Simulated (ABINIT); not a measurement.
# MgSiTe3 (Pm-3m): zone-centre phonons

Which modes does MgSiTe3 (Pm-3m) have at the zone centre?

Main program and level: ABINIT 10.8.3; DFT LDA, scalar-relativistic, plane waves, HGH norm-conserving pseudopotentials.

The structure was built from a prototype and need not be the compound's stable phase.

### Step 1. Starting point

The structure is cubic, space group Pm-3m (No. 221). Conventional cell: a = 4.069 Å, b = 4.069 Å, c = 4.069 Å, α = 90.00°, β = 90.00°, γ = 90.00°. Nearest to Mg lie 12 Te at 2.88 Å. Si has 6 Te at 2.03 Å nearest. Nearest to Te lie 2 Si at 2.03 Å and 8 Te at 2.88 Å and 4 Mg at 2.88 Å. Farther neighbours and most contacts between anions are not listed.

Coordinates:

```cif
data_structure
_symmetry_space_group_name_H-M 'P 1'
_symmetry_Int_Tables_number 1
_cell_length_a 4.0686
_cell_length_b 4.0686
_cell_length_c 4.0686
_cell_angle_alpha 90.000
_cell_angle_beta 90.000
_cell_angle_gamma 90.000
_cell_volume 67.35
loop_
_atom_site_label
_atom_site_type_symbol
_atom_site_fract_x
_atom_site_fract_y
_atom_site_fract_z
_atom_site_occupancy
Mg1 Mg 0.50000 0.50000 0.50000 1
Si2 Si 0.00000 0.00000 0.00000 1
Te3 Te 0.00000 0.50000 0.00000 1
Te4 Te 0.00000 0.00000 0.50000 1
Te5 Te 0.50000 0.00000 0.00000 1
```

### Step 2. A probe with smearing

A first run with smearing and empty bands tells whether the crystal has a gap, which decides between fixed occupations and smearing later on.

The input, probe.abi:

```
# ground state
tolvrs 1.0d-08
prtden 1
prtwf 1

# basis, mesh and filling
ecut 30.0
ixc 7
ngkpt 4 4 4
nshiftk 1
shiftk 0.0 0.0 0.0
istwfk *1
occopt 7
tsmear 0.005
nband 19
nstep 100
diemac 9.0
prtebands 0
prtgsr 0

# cell and atoms
acell 3*1.0 Angstrom
rprim 
    4.06864 0.0 0.0
    0.0 4.06864 0.0
    0.0 0.0 4.06864
ntypat 3
znucl 12 14 52
natom 5
typat 1 2 3 3 3
xred 
    0.5 0.5 0.5
    0.0 0.0 0.0
    0.0 0.5 0.0
    0.0 0.0 0.5
    0.5 0.0 0.0
pp_dirpath "./pseudo"
pseudos "Mg.hgh, Si.hgh, Te.hgh"
```

Launch:

```console
$ OMP_NUM_THREADS=1 mpirun -n 4 abinit probe.abi > probe.log
```

Numbers of over 12 decimals in the logs are rounded to 6 here.

probe.abo, the main output file:

```text
[banners, grids, parts of the stress and lines that vanish by symmetry left out]
- input  file    -> probe.abi
- output file    -> probe.abo
- root for input  files -> probei
[...]
Symmetries : space group Pm -3 m (#221); Bravais cP (primitive cubic)
[...]
mpw =        3585          nfft =       64000          nkpt =          10
[...]
== DATASET  1 ==================================================================
[...]
cutoff_energies: {ecut:  30.0, pawecutdg:  -1.0, }
[...]
Exchange-correlation functional for the present dataset will be:
  LDA: Perdew-Wang 92 LSD fit to Ceperley-Alder data - ixc=7
[...]
ETOT  1  -28.627597440322    -2.863E+01 4.892E-02 4.812E+02
 ETOT  2  -28.733037078756    -1.054E-01 7.403E-03 8.662E+01
 ETOT  3  -28.747874913001    -1.484E-02 2.001E-03 1.223E-01
 ETOT  4  -28.747901824171    -2.691E-05 1.246E-03 8.166E-04
 ETOT  5  -28.747901972758    -1.486E-07 1.100E-04 1.242E-05
 ETOT  6  -28.747901974319    -1.562E-09 1.434E-04 1.412E-07
 ETOT  7  -28.747901974337    -1.764E-11 2.114E-05 2.359E-09
 At SCF step    7       vres2   =  2.36E-09 < tolvrs=  1.00E-08 =>converged.
[...]
sigma(1 1)= -6.13096974E-03  sigma(3 2)=  0.00000000E+00
  sigma(2 2)= -6.13096974E-03  sigma(3 1)=  0.00000000E+00
  sigma(3 3)= -6.13096974E-03  sigma(2 1)=  0.00000000E+00
[...]
convergence: {deltae: -1.764E-11, res2:  2.359E-09, residm:  2.114E-05, diffor: null, }
etotal    :  -2.87479020E+01
[...]
sigma(1 1)= -6.13096974E-03  sigma(3 2)=  0.00000000E+00
  sigma(2 2)= -6.13096974E-03  sigma(3 1)=  0.00000000E+00
  sigma(3 3)= -6.13096974E-03  sigma(2 1)=  0.00000000E+00
[...]
- sigma(1 1)= -1.80379357E+02  sigma(3 2)=  0.00000000E+00
- sigma(2 2)= -1.80379357E+02  sigma(3 1)=  0.00000000E+00
- sigma(3 3)= -1.80379357E+02  sigma(2 1)=  0.00000000E+00
[...]
fcart     -0.0000000000E+00 -0.0000000000E+00 -0.0000000000E+00
           strten     -6.1309697352E-03 -6.1309697352E-03 -6.1309697352E-03
================================================================================

[key lines of the parts left out:]
pressure_GPa:   1.8038E+02
```

Elapsed: 5.8 s, on 4 MPI ranks of Arm Neoverse V1, shared host; 23 s of CPU time.

This step gave:

| Item | Value |
| --- | --- |
| volume per atom | 13.47 Å³ |
| pressure | 180.4 GPa |
| gap on the k-mesh | 0 eV |

No gap opens on this mesh, so smearing is kept; the printed pressure holds the stress of the finite basis too.

### Step 3. Rough relaxation

The typed start is rough, so a first relaxation with smearing and loose thresholds takes it towards rest cheaply.

The input, prerelax.abi:

```
# relaxation
ionmov 2
optcell 2
dilatmx 1.15
chkdilatmx 0
ntime 40
tolmxf 3.0d-04
tolvrs 1.0d-10
prtwf 0
prtden 0
chksymtnons 0

# basis, mesh and filling
ecut 31.0
ecutsm 3.0
ixc 7
ngkpt 4 4 4
nshiftk 1
shiftk 0.0 0.0 0.0
istwfk *1
occopt 7
tsmear 0.005
nband 19
nstep 100
diemac 1000000.0
prtebands 0
prtgsr 0

# cell and atoms
acell 3*1.0 Angstrom
rprim 
    4.06864 0.0 0.0
    0.0 4.06864 0.0
    0.0 0.0 4.06864
ntypat 3
znucl 12 14 52
natom 5
typat 1 2 3 3 3
xred 
    0.5 0.5 0.5
    0.0 0.0 0.0
    0.0 0.5 0.0
    0.0 0.0 0.5
    0.5 0.0 0.0
pp_dirpath "./pseudo"
pseudos "Mg.hgh, Si.hgh, Te.hgh"
```

Launch:

```console
$ OMP_NUM_THREADS=1 mpirun -n 4 abinit prerelax.abi > prerelax.log
```

prerelax.abo, the main output file:

```text
[banners, grids, parts of the stress and lines that vanish by symmetry left out]
- input  file    -> prerelax.abi
- output file    -> prerelax.abo
- root for input  files -> prerelaxi
[...]
Symmetries : space group Pm -3 m (#221); Bravais cP (primitive cubic)
[...]
mpw =        5832          nfft =      110592          nkpt =          10
[...]
== DATASET  1 ==================================================================
[...]
cutoff_energies: {ecut:  31.0, pawecutdg:  -1.0, }
[...]
Exchange-correlation functional for the present dataset will be:
  LDA: Perdew-Wang 92 LSD fit to Ceperley-Alder data - ixc=7
[...]
ETOT  1  -28.625156949706    -2.863E+01 7.756E-02 8.110E+02
 ETOT  2  -28.740699186841    -1.155E-01 4.958E-03 6.796E+01
 ETOT  3  -28.747876842267    -7.178E-03 1.236E-03 8.723E-02
 ETOT  4  -28.747888933066    -1.209E-05 8.442E-04 2.151E-03
[...]
ETOT  8  -29.545897012510    -1.705E-13 1.630E-10 3.323E-12
 At SCF step    8       vres2   =  3.32E-12 < tolvrs=  1.00E-10 =>converged.
[...]
sigma(1 1)= -3.77712001E-07  sigma(3 2)=  0.00000000E+00
  sigma(2 2)= -3.77712001E-07  sigma(3 1)=  0.00000000E+00
  sigma(3 3)= -3.77712001E-07  sigma(2 1)=  0.00000000E+00
[...]
convergence: {deltae: -1.705E-13, res2:  3.323E-12, residm:  1.630E-10, diffor: null, }
etotal    :  -2.95458970E+01
[...]
At Broyd/MD step   6, gradients are converged :
[...]
sigma(1 1)= -3.77712001E-07  sigma(3 2)=  0.00000000E+00
  sigma(2 2)= -3.77712001E-07  sigma(3 1)=  0.00000000E+00
  sigma(3 3)= -3.77712001E-07  sigma(2 1)=  0.00000000E+00
[...]
- sigma(1 1)= -1.11126707E-02  sigma(3 2)=  0.00000000E+00
- sigma(2 2)= -1.11126707E-02  sigma(3 1)=  0.00000000E+00
- sigma(3 3)= -1.11126707E-02  sigma(2 1)=  0.00000000E+00
[...]
fcart     -0.0000000000E+00 -0.0000000000E+00 -0.0000000000E+00
           strten     -3.7771200142E-07 -3.7771200142E-07 -3.7771200142E-07
================================================================================

[key lines of the parts left out:]
pressure_GPa:   1.1113E-02
Total energy (etotal) [Ha]= -2.95458970125096E+01
```

Elapsed: 55 s, on 4 MPI ranks; 3.7 min of CPU time.

Step by step:

| step | energy less that of the first step (eV) | largest force (eV/Å) | volume (Å³) |
| --- | --- | --- | --- |
| 1 | 0.0000 | 0.0000 | 67.35 |
| 2 | -20.2316 | 0.0000 | 111.78 |
| 3 | -21.2608 | 0.0000 | 123.64 |
| 4 | -21.6863 | 0.0000 | 136.85 |
| 5 | -21.7143 | 0.0000 | 141.05 |
| 6 | -21.7149 | 0.0000 | 141.77 |

| cell as run | before | after | change |
| --- | --- | --- | --- |
| a (Å) | 4.069 | 5.214 | +28.2 % |
| b (Å) | 4.069 | 5.214 | +28.2 % |
| c (Å) | 4.069 | 5.214 | +28.2 % |
| volume (Å³/atom) | 13.47 | 28.35 | +110.5 % |

The relaxed structure:

```cif
data_structure
_symmetry_space_group_name_H-M 'P 1'
_symmetry_Int_Tables_number 1
_cell_length_a 5.2142
_cell_length_b 5.2142
_cell_length_c 5.2142
_cell_angle_alpha 90.000
_cell_angle_beta 90.000
_cell_angle_gamma 90.000
_cell_volume 141.77
loop_
_atom_site_label
_atom_site_type_symbol
_atom_site_fract_x
_atom_site_fract_y
_atom_site_fract_z
_atom_site_occupancy
Mg1 Mg 0.50000 0.50000 0.50000 1
Si2 Si 0.00000 0.00000 0.00000 1
Te3 Te 0.00000 0.50000 0.00000 1
Te4 Te 0.00000 0.00000 0.50000 1
Te5 Te 0.50000 0.00000 0.00000 1
```

This step gave:

| Property | Result |
| --- | --- |
| volume per atom | 28.35 Å³ |
| pressure | 0.01111 GPa |

The volume changes by +110.5 % in this run and stands +110.5 % from the first cell.

### Step 4. Rough relaxation

The cell changed much, so the rough relaxation is repeated on a basis made for the new cell.

Changes to prerelax.abi since step 3:

```diff
@@ -31,5 +31,5 @@
 rprim 
-    4.06864 0.0 0.0
-    0.0 4.06864 0.0
-    0.0 0.0 4.06864
+    5.214240191 0.0 0.0
+    0.0 5.214240191 0.0
+    0.0 0.0 5.214240191
 ntypat 3
```

prerelax.abo, the main output file:

```text
[banners, grids, parts of the stress and lines that vanish by symmetry left out]
- input  file    -> prerelax.abi
- output file    -> prerelax.abo
- root for input  files -> prerelaxi
[...]
Symmetries : space group Pm -3 m (#221); Bravais cP (primitive cubic)
[...]
mpw =       12032          nfft =      216000          nkpt =          10
[...]
== DATASET  1 ==================================================================
[...]
cutoff_energies: {ecut:  31.0, pawecutdg:  -1.0, }
[...]
Exchange-correlation functional for the present dataset will be:
  LDA: Perdew-Wang 92 LSD fit to Ceperley-Alder data - ixc=7
[...]
ETOT  1  -29.518394616480    -2.952E+01 2.764E-02 1.126E+02
 ETOT  2  -29.545467252598    -2.707E-02 8.064E-04 8.162E+00
 ETOT  3  -29.546019171414    -5.519E-04 2.905E-03 1.999E-01
 ETOT  4  -29.546034492403    -1.532E-05 4.149E-04 1.016E-02
 ETOT  5  -29.546035299157    -8.068E-07 7.302E-04 4.794E-04
 ETOT  6  -29.546035327453    -2.830E-08 1.890E-04 1.939E-05
 ETOT  7  -29.546035328908    -1.455E-09 1.440E-04 1.025E-06
 ETOT  8  -29.546035328952    -4.384E-11 1.321E-04 4.011E-09
 ETOT  9  -29.546035328951     4.334E-13 5.102E-05 9.928E-11
 At SCF step    9       vres2   =  9.93E-11 < tolvrs=  1.00E-10 =>converged.
[...]
sigma(1 1)= -1.34998314E-06  sigma(3 2)=  0.00000000E+00
  sigma(2 2)= -1.34998314E-06  sigma(3 1)=  0.00000000E+00
  sigma(3 3)= -1.34998314E-06  sigma(2 1)=  0.00000000E+00
[...]
convergence: {deltae:  4.334E-13, res2:  9.928E-11, residm:  5.102E-05, diffor: null, }
etotal    :  -2.95460353E+01
[...]
At Broyd/MD step   1, gradients are converged :
[...]
sigma(1 1)= -1.34998314E-06  sigma(3 2)=  0.00000000E+00
  sigma(2 2)= -1.34998314E-06  sigma(3 1)=  0.00000000E+00
  sigma(3 3)= -1.34998314E-06  sigma(2 1)=  0.00000000E+00
[...]
- sigma(1 1)= -3.97178752E-02  sigma(3 2)=  0.00000000E+00
- sigma(2 2)= -3.97178752E-02  sigma(3 1)=  0.00000000E+00
- sigma(3 3)= -3.97178752E-02  sigma(2 1)=  0.00000000E+00
[...]
fcart     -0.0000000000E+00 -0.0000000000E+00 -0.0000000000E+00
           strten     -1.3499831376E-06 -1.3499831376E-06 -1.3499831376E-06
================================================================================

[key lines of the parts left out:]
pressure_GPa:   3.9718E-02
Total energy (etotal) [Ha]= -2.95460353289514E+01
```

Run time: 21 s. Hardware: 4 MPI ranks.

Little changed from the start: no atom moved by 0.005 Å and no cell edge by 0.1 %.

Read from the output:

| Property | Result |
| --- | --- |
| pressure | 0.03972 GPa |

The volume changes by +0.0 % in this run and stands +110.5 % from the first cell.

### Step 5. Relaxation

The harmonic expansion needs vanishing forces, and a free crystal bears no stress, so cell and atoms are brought to rest. Stress is more sensitive to the basis than forces are: the last 3 Ha under the cutoff are smoothed with ecutsm, and the cutoff is raised above that of the later runs.

The input, relax.abi:

```
# relaxation
ionmov 2
optcell 2
dilatmx 1.08
ntime 40
tolmxf 1.0d-05
tolvrs 1.0d-14
prtwf 0
prtden 0
chksymtnons 0

# basis, mesh and filling
ecut 38.0
ecutsm 3.0
ixc 7
ngkpt 4 4 4
nshiftk 1
shiftk 0.0 0.0 0.0
istwfk *1
occopt 7
tsmear 0.01
nband 19
nstep 100
diemac 1000000.0
prtebands 0
prtgsr 0

# cell and atoms
acell 3*1.0 Angstrom
rprim 
    5.214240195 0.0 0.0
    0.0 5.214240195 0.0
    0.0 0.0 5.214240195
ntypat 3
znucl 12 14 52
natom 5
typat 1 2 3 3 3
xred 
    0.5 0.5 0.5
    0.0 0.0 0.0
    0.0 0.5 0.0
    0.0 0.0 0.5
    0.5 0.0 0.0
pp_dirpath "./pseudo"
pseudos "Mg.hgh, Si.hgh, Te.hgh"
```

Launch:

```console
$ OMP_NUM_THREADS=1 mpirun -n 4 abinit relax.abi > relax.log
```

relax.abo, the main output file:

```text
[banners, grids, parts of the stress and lines that vanish by symmetry left out]
- input  file    -> relax.abi
- output file    -> relax.abo
- root for input  files -> relaxi
[...]
Symmetries : space group Pm -3 m (#221); Bravais cP (primitive cubic)
[...]
mpw =       13517          nfft =      216000          nkpt =          10
[...]
== DATASET  1 ==================================================================
[...]
cutoff_energies: {ecut:  38.0, pawecutdg:  -1.0, }
[...]
Exchange-correlation functional for the present dataset will be:
  LDA: Perdew-Wang 92 LSD fit to Ceperley-Alder data - ixc=7
[...]
ETOT  1  -29.520303800134    -2.952E+01 2.570E-02 1.120E+02
 ETOT  2  -29.548276778287    -2.797E-02 1.203E-03 6.536E+00
 ETOT  3  -29.548791663576    -5.149E-04 5.090E-04 2.124E-01
 ETOT  4  -29.548815499565    -2.384E-05 5.460E-04 1.081E-02
 ETOT  5  -29.548816362005    -8.624E-07 7.695E-05 1.618E-04
[...]
At SCF step   12       vres2   =  2.66E-16 < tolvrs=  1.00E-14 =>converged.
[...]
sigma(1 1)= -1.84144833E-06  sigma(3 2)=  0.00000000E+00
  sigma(2 2)= -1.84144833E-06  sigma(3 1)=  0.00000000E+00
  sigma(3 3)= -1.84144833E-06  sigma(2 1)=  0.00000000E+00
[...]
convergence: {deltae: -1.101E-13, res2:  2.664E-16, residm:  2.048E-05, diffor: null, }
etotal    :  -2.95488164E+01
[...]
ETOT  1  -29.548816336116    -2.955E+01 1.360E-05 5.110E-03
[...]
At SCF step    8       vres2   =  5.02E-15 < tolvrs=  1.00E-14 =>converged.
[...]
sigma(1 1)= -1.56520660E-06  sigma(3 2)=  0.00000000E+00
  sigma(2 2)= -1.56520660E-06  sigma(3 1)=  0.00000000E+00
  sigma(3 3)= -1.56520660E-06  sigma(2 1)=  0.00000000E+00
[...]
convergence: {deltae:  1.705E-13, res2:  5.017E-15, residm:  2.283E-06, diffor: null, }
etotal    :  -2.95488166E+01
[...]
ETOT  1  -29.548807469150    -2.955E+01 1.590E-06 1.648E-01
[...]
ETOT  8  -29.548817346715     1.776E-14 2.190E-07 1.678E-13
 ETOT  9  -29.548817346716    -6.430E-13 6.333E-08 3.102E-15
 At SCF step    9       vres2   =  3.10E-15 < tolvrs=  1.00E-14 =>converged.
[...]
sigma(1 1)= -2.29818326E-09  sigma(3 2)=  0.00000000E+00
  sigma(2 2)= -2.29818326E-09  sigma(3 1)=  0.00000000E+00
  sigma(3 3)= -2.29818326E-09  sigma(2 1)=  0.00000000E+00
[...]
convergence: {deltae: -6.430E-13, res2:  3.102E-15, residm:  6.333E-08, diffor: null, }
etotal    :  -2.95488173E+01
[...]
At Broyd/MD step   3, gradients are converged :
[...]
sigma(1 1)= -2.29818326E-09  sigma(3 2)=  0.00000000E+00
  sigma(2 2)= -2.29818326E-09  sigma(3 1)=  0.00000000E+00
  sigma(3 3)= -2.29818326E-09  sigma(2 1)=  0.00000000E+00
[...]
- sigma(1 1)= -6.76148858E-05  sigma(3 2)=  0.00000000E+00
- sigma(2 2)= -6.76148858E-05  sigma(3 1)=  0.00000000E+00
- sigma(3 3)= -6.76148860E-05  sigma(2 1)=  0.00000000E+00
[...]
fcart     -0.0000000000E+00 -0.0000000000E+00 -0.0000000000E+00
           strten     -2.2981832570E-09 -2.2981832552E-09 -2.2981832635E-09
================================================================================

[key lines of the parts left out:]
pressure_GPa:   6.7615E-05
Total energy (etotal) [Ha]= -2.95488173467159E+01
```

Run time: 71 s. Hardware: 4 MPI ranks; 4.7 min of CPU time.

Little changed from the start: no atom moved by 0.005 Å and no cell edge by 0.1 %.

Read from the output:

```yaml
volume_per_atom: 28.38 Å³
pressure: 6.76e-5 GPa
```

The volume changes by +0.1 % in this run and stands +110.7 % from the first cell.

### Step 6. Ground state

First-order wavefunctions inherit every error of the ground state, hence the very tight tolvrs. Smearing stays on, as the first look found no gap above 0.3 eV.

The input, gs.abi:

```
# ground state
tolvrs 1.0d-16
prtden 1
prtwf 1

# basis, mesh and filling
ecut 30.0
ixc 7
ngkpt 4 4 4
nshiftk 1
shiftk 0.0 0.0 0.0
istwfk *1
occopt 7
tsmear 0.01
nband 19
nstep 100
diemac 1000000.0
prtebands 0
prtgsr 0

# cell and atoms
acell 3*1.0 Angstrom
rprim 
    5.216162184 0.0 0.0
    0.0 5.216162184 0.0
    0.0 0.0 5.216162184
ntypat 3
znucl 12 14 52
natom 5
typat 1 2 3 3 3
xred 
    0.5 0.5 0.5
    0.0 0.0 0.0
    0.0 0.5 0.0
    0.0 0.0 0.5
    0.5 0.0 0.0
pp_dirpath "./pseudo"
pseudos "Mg.hgh, Si.hgh, Te.hgh"
```

Launch:

```console
$ OMP_NUM_THREADS=1 mpirun -n 4 abinit gs.abi > gs.log
```

gs.abo, the main output file:

```text
[banners, grids, parts of the stress and lines that vanish by symmetry left out]
- input  file    -> gs.abi
- output file    -> gs.abo
- root for input  files -> gsi
[...]
Symmetries : space group Pm -3 m (#221); Bravais cP (primitive cubic)
[...]
mpw =        7568          nfft =      125000          nkpt =          10
[...]
== DATASET  1 ==================================================================
[...]
cutoff_energies: {ecut:  30.0, pawecutdg:  -1.0, }
[...]
Exchange-correlation functional for the present dataset will be:
  LDA: Perdew-Wang 92 LSD fit to Ceperley-Alder data - ixc=7
[...]
ETOT  1  -29.521517327978    -2.952E+01 2.419E-02 6.312E+01
 ETOT  2  -29.548270674463    -2.675E-02 3.851E-03 3.892E+00
 ETOT  3  -29.548774970660    -5.043E-04 4.016E-04 6.477E-02
 ETOT  4  -29.548786602517    -1.163E-05 3.436E-04 6.115E-03
 ETOT  5  -29.548787481965    -8.794E-07 6.991E-05 9.396E-05
[...]
ETOT 11  -29.548787495548    -1.137E-13 9.058E-06 9.343E-15
 ETOT 12  -29.548787495548    -2.451E-13 6.820E-06 4.803E-17
 At SCF step   12       vres2   =  4.80E-17 < tolvrs=  1.00E-16 =>converged.
[...]
sigma(1 1)=  1.68708892E-07  sigma(3 2)=  0.00000000E+00
  sigma(2 2)=  1.68708892E-07  sigma(3 1)=  0.00000000E+00
  sigma(3 3)=  1.68708892E-07  sigma(2 1)=  0.00000000E+00
[...]
convergence: {deltae: -2.451E-13, res2:  4.803E-17, residm:  6.820E-06, diffor: null, }
etotal    :  -2.95487875E+01
[...]
sigma(1 1)=  1.68708892E-07  sigma(3 2)=  0.00000000E+00
  sigma(2 2)=  1.68708892E-07  sigma(3 1)=  0.00000000E+00
  sigma(3 3)=  1.68708892E-07  sigma(2 1)=  0.00000000E+00
[...]
- sigma(1 1)=  4.96358696E-03  sigma(3 2)=  0.00000000E+00
- sigma(2 2)=  4.96358696E-03  sigma(3 1)=  0.00000000E+00
- sigma(3 3)=  4.96358696E-03  sigma(2 1)=  0.00000000E+00
[...]
fcart     -0.0000000000E+00 -0.0000000000E+00 -0.0000000000E+00
           strten      1.6870889168E-07  1.6870889168E-07  1.6870889168E-07
================================================================================

[key lines of the parts left out:]
pressure_GPa:  -4.9636E-03
```

The job ended after 18 s (4 MPI ranks; 70 s of CPU time).

This step gave:

| Item | Value |
| --- | --- |
| pressure | -0.004964 GPa |

The cell stands at -0.0050 GPa, close enough for phonons.

(Part 1 of 3 ends here.)

[Host names and launcher messages were left out of these logs when they were recorded.]

[Logs are printed without paths, hosts, clocks, repeated set-up lines and the standing remarks that a program may print on its own settings, such as how far it seeks lower states.]

[Hosts, paths, dates, database ids (printed as entryN), source tags and the programs' standing remarks are cut or masked in the printed files.]
